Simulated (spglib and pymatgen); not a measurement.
## SiNi in P2₁3

Space group P2₁3 (No. 198); a = b = c = 4.504 Å, α = β = γ = 90.00°

```json
[
 {"atom": "Si", "site": "4a", "symmetry": ".3.", "x": "0.8468", "y": "0.8468", "z": "0.8468"},
 {"atom": "Ni", "site": "4a", "symmetry": ".3.", "x": "0.1495", "y": "0.1495", "z": "0.1495"}
]
```

### Question
Which tensor components does the point group allow?

### Answer
- Point group: 23
- Centre of inversion: no
- Chiral (Sohncke) group: yes
- Spontaneous polarisation: forbidden
- Dielectric tensor: 1 independent; non-zero ε11, ε22, ε33
- Piezoelectric tensor: 1 independent; non-zero d14, d25, d36
- Elastic tensor: 3 independent; non-zero C11, C12, C13, C22, C23, C33, C44, C55, C66

(Cartesian frame: a along x, b in the xy plane; Voigt indices.)

Coordinates from mp-1095177 of the Materials Project (computed, not measured). By spglib and pymatgen, symprec 0.01 Å.
